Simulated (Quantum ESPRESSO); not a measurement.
Input and output of a self-consistent single point for TiC (P1, 2 atoms in the cell) (Quantum ESPRESSO).

Computed with PBE, SSSP 1.1.2 precision (PBE) pseudopotentials (plane waves; Quantum ESPRESSO).

The change in words: atoms moved at random. Reference geometry:
```xyz
2
Lattice="-2.1780 0.0000 2.1780 0.0000 2.1780 2.1780 -2.1780 2.1780 0.0000" Properties=species:S:1:pos:R:3 pbc="T T T"
Ti     0.0000     0.0000     0.0000
C     -2.1780     2.1780     2.1780
```

Reference input (self-consistent single point, DFT, PBE, plane waves, SSSP 1.1.2 precision (PBE) pseudopotentials): ecutwfc = 65 Ry; ecutrho = 520 Ry; occupations = smearing; smearing = gauss; degauss = 0.0147 Ry; potentials = {Ti: ti_pbe_v1.4.uspp.F.UPF, C: C.pbe-n-kjpaw_psl.1.0.0.UPF}; K_POINTS = automatic 13 13 13 0 0 0; conv_thr = 1e-09 Ry; mixing_beta = 0.5. This run's input differs from it in these lines:

```diff
@@ -9,4 +9,3 @@
 &SYSTEM
- ibrav = 2,
- celldm(1) = 8.2316092043,
+ ibrav = 0,
  nat = 2,
@@ -26,5 +25,9 @@
 C     12.0110  C.pbe-n-kjpaw_psl.1.0.0.UPF
+CELL_PARAMETERS {angstrom}
+   0.0000000000     2.1779900000     2.1779900000
+   2.1779900000     0.0000000000     2.1779900000
+   2.1779900000     2.1779900000     0.0000000000
 ATOMIC_POSITIONS {crystal}
-Ti    0.0000000000    0.0000000000    0.0000000000
-C     0.5000000000    0.5000000000    0.5000000000
+Ti   -0.0038520000   -0.0110330000    0.0248520000
+C     0.5038520000    0.5110330000    0.4751480000
 K_POINTS {automatic}
```

The program printed (abridged):

```
     Self-consistent Calculation

     iteration #  1     ecut=    65.00 Ry     beta= 0.50

     negative rho (up, down):  1.904E-03 0.000E+00

     total energy              =    -137.33526003 Ry
     estimated scf accuracy    <       1.11853212 Ry

     iteration #  2     ecut=    65.00 Ry     beta= 0.50

     negative rho (up, down):  1.218E-03 0.000E+00

     total energy              =    -137.53809108 Ry
     estimated scf accuracy    <       1.61283021 Ry

     iteration #  3     ecut=    65.00 Ry     beta= 0.50

     negative rho (up, down):  1.224E-03 0.000E+00

     total energy              =    -137.81241136 Ry
     estimated scf accuracy    <       0.01666957 Ry

   [... 10 blocks of this kind left out ...]

     iteration # 14     ecut=    65.00 Ry     beta= 0.50

     negative rho (up, down):  1.085E-03 0.000E+00

     total energy              =    -137.81181684 Ry
     estimated scf accuracy    <       0.00000004 Ry

     iteration # 15     ecut=    65.00 Ry     beta= 0.50

     negative rho (up, down):  1.085E-03 0.000E+00
     End of self-consistent calculation

     Number of k-points >= 100: set verbosity='high' to print the bands.

     the Fermi energy is    14.4853 ev

!    total energy              =    -137.81181685 Ry
     estimated scf accuracy    <          8.7E-11 Ry
     smearing contrib. (-TS)   =      -0.00040982 Ry
     internal energy E=F+TS    =    -137.81140703 Ry

     convergence has been achieved in  15 iterations

     negative rho (up, down):  1.085E-03 0.000E+00

     Forces acting on atoms (cartesian axes, Ry/au):

     atom    1 type  1   force =    -0.01851755   -0.02886524    0.02003813
     atom    2 type  2   force =     0.01851755    0.02886524   -0.02003813

     Total force =     0.056172     Total SCF correction =     0.000000

     negative rho (up, down):  1.085E-03 0.000E+00
          total   stress  (Ry/bohr**3)                   (kbar)     P=      -21.11
  -0.00017515  -0.00006426   0.00004727          -25.76       -9.45        6.95
  -0.00006426  -0.00009087   0.00006885           -9.45      -13.37       10.13
   0.00004727   0.00006885  -0.00016445            6.95       10.13      -24.19

   JOB DONE.
```

The run converged in 15 iterations. Against the reference run the free energy goes up by 33.8 meV/atom, the pressure goes from -3.94 to -2.11 GPa and the largest force goes from 0.000 to 1.021 eV/Å.

The starting cell has typed, rounded lattice constants, without a prior relaxation at this level. Its lattice was rescaled by a random factor within 2.5 % of one. For this run, on top of that: atoms moved at random. Spin polarisation is off. Forces in this geometry exceed 1 eV/Å.

Cost on one core of a shared machine: roughly 3 min.
